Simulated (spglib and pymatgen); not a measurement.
```cif
data_Cl24F16Sb8
_chemical_formula_sum 'Sb8 Cl24 F16'
_space_group_name_H-M_alt 'I4'
_space_group_IT_number 79
_space_group_name_Hall 'I 4'
_cell_length_a 13.08486
_cell_length_b 13.08486
_cell_length_c 7.11449
_cell_angle_alpha 90.000
_cell_angle_beta 90.000
_cell_angle_gamma 90.000
loop_
_atom_site_label
_atom_site_type_symbol
_atom_site_symmetry_multiplicity
_atom_site_Wyckoff_symbol
_atom_site_fract_x
_atom_site_fract_y
_atom_site_fract_z
_atom_site_occupancy
Sb1 Sb 8 c 0.45359 0.28103 0.48676 1
Cl1 Cl 8 c 0.14270 0.43871 0.46960 1
Cl2 Cl 8 c 0.03967 0.19460 0.30668 1
Cl3 Cl 8 c 0.29800 0.20065 0.47346 1
F1 F 8 c 0.11961 0.07764 0.97914 1
F2 F 8 c 0.04153 0.19418 0.72638 1
```

Problem. Which lines does a powder of this crystal give with Co Kα radiation (λ = 1.79026 Å)?

Solution. Simulated powder pattern, Co Kα, λ = 1.79026 Å (kinematic, ideal powder, no thermal factors, no anomalous dispersion; the 30 strongest lines at most, above 1 %, up to 2θ = 90°):

```csv
2θ (°),d (Å),I/Imax (%),hkl
11.10,9.252,16,(110)
16.47,6.250,100,(101)
22.31,4.626,48,(220)
22.85,4.519,42,(211)+(121)
24.99,4.138,31,(310)+(130)
29.15,3.557,31,(002)
31.76,3.271,7.6,(400)
32.15,3.233,44,(321)+(231)
33.74,3.084,11,(330)
35.63,2.926,19,(420)+(240)
37.01,2.820,4.7,(222)
40.83,2.566,10,(150)+(510)
45.11,2.333,16,(103)
47.02,2.244,20,(530)+(350)
48.07,2.198,9.2,(213)+(123)
51.54,2.059,6.1,(611)+(161)
53.60,1.985,21,(323)+(233)
54.23,1.964,15,(541)+(451)
56.28,1.898,16,(532)+(352)
56.83,1.881,14,(361)+(631)
57.86,1.850,6.3,(710)+(170)
59.12,1.815,10,(640)+(460)
59.36,1.808,7.3,(701)
60.43,1.779,5.7,(004)
70.65,1.548,9.8,(543)+(453)
72.91,1.506,11,(363)+(633)
75.14,1.468,5.0,(703)
76.30,1.449,4.2,(282)+(822)
79.91,1.394,6.7,(534)+(354)
80.05,1.392,6.8,(291)+(921)
```

Coordinates from mp-560748 of the Materials Project (computed, not measured). By spglib and pymatgen, symprec 0.01 Å.
